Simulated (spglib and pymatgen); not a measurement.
Simulated powder pattern, Cu Kα1, λ = 1.54056 Å (kinematic, ideal powder, no thermal factors, no anomalous dispersion; the 14 strongest lines at most, above 1 %, up to 2θ = 90°):

```csv
2θ (°),I/Imax (%)
23.87,5.3
30.97,100
36.83,69
44.37,9.0
46.66,7.9
48.87,19
51.00,24
62.73,25
64.55,12
66.35,15
71.60,6.3
76.70,14
78.37,5.1
83.34,5.4
```

Problem. Which structure gives this pattern?
A. GaSb, F-43m (No. 216), a = b = c = 6.1372 Å, α = β = γ = 90.00°
B. BiSb, R3m, hexagonal axes (No. 160), a = b = 4.4526 Å, c = 11.9255 Å, α = β = 90.00°, γ = 120.00°
C. Li3Sb, Fm-3m (No. 225), a = b = c = 6.5449 Å, α = β = γ = 90.00°
D. Ho4Sb3, I-43d (No. 220), a = b = c = 9.1227 Å, α = β = γ = 90.00°

Solution. D, Ho4Sb3, I-43d (No. 220), a = b = c = 9.1227 Å, α = β = γ = 90.00°

Other candidates: BiSb, DFT-relaxed, Materials Project mp-1227290; GaSb, DFT-relaxed, Materials Project mp-1156; Li3Sb, DFT-relaxed, Materials Project mp-2074.

Coordinates from mp-2124 of the Materials Project (computed, not measured). Worked out with spglib and pymatgen to 0.01 Å.
